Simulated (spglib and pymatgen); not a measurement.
Simulated powder pattern, Co Kα, λ = 1.79026 Å (kinematic, ideal powder, no thermal factors, no anomalous dispersion; the 14 strongest lines at most, above 1 %, up to 2θ = 90°):

```json
[
 {"2θ (°)": "24.66", "I/Imax (%)": "1.4"},
 {"2θ (°)": "29.16", "I/Imax (%)": "3.9"},
 {"2θ (°)": "37.61", "I/Imax (%)": "1.1"},
 {"2θ (°)": "45.50", "I/Imax (%)": "100"},
 {"2θ (°)": "46.30", "I/Imax (%)": "1.3"},
 {"2θ (°)": "50.57", "I/Imax (%)": "18"},
 {"2θ (°)": "54.25", "I/Imax (%)": "29"},
 {"2θ (°)": "62.77", "I/Imax (%)": "1.1"},
 {"2θ (°)": "77.33", "I/Imax (%)": "19"},
 {"2θ (°)": "80.30", "I/Imax (%)": "8.8"}
]
```

Task: Pick the candidate that matches the pattern.
A. ZnS, P3m1 (No. 156), a = b = 3.8087 Å, c = 43.5887 Å, α = β = 90.00°, γ = 120.00°
B. Ti2O3, Pnma (No. 62), a = 7.8289 Å, b = 2.8380 Å, c = 8.1451 Å, α = β = γ = 90.00°
C. ZnS, P3m1 (No. 156), a = b = 3.8090 Å, c = 43.5765 Å, α = β = 90.00°, γ = 120.00°
D. Ti3Zn, I4/mmm (No. 139), a = b = 3.9266 Å, c = 8.3828 Å, α = β = γ = 90.00°

Result: D, Ti3Zn, I4/mmm (No. 139), a = b = 3.9266 Å, c = 8.3828 Å, α = β = γ = 90.00°

Other candidates: ZnS, DFT-relaxed, Materials Project mp-556815; ZnS, DFT-relaxed, Materials Project mp-556716; Ti2O3, DFT-relaxed, Materials Project mp-1188323.

The structure is the DFT-relaxed one (GGA, GGA+U or r2SCAN) of Materials Project entry mp-1187474. By spglib and pymatgen, symprec 0.01 Å.
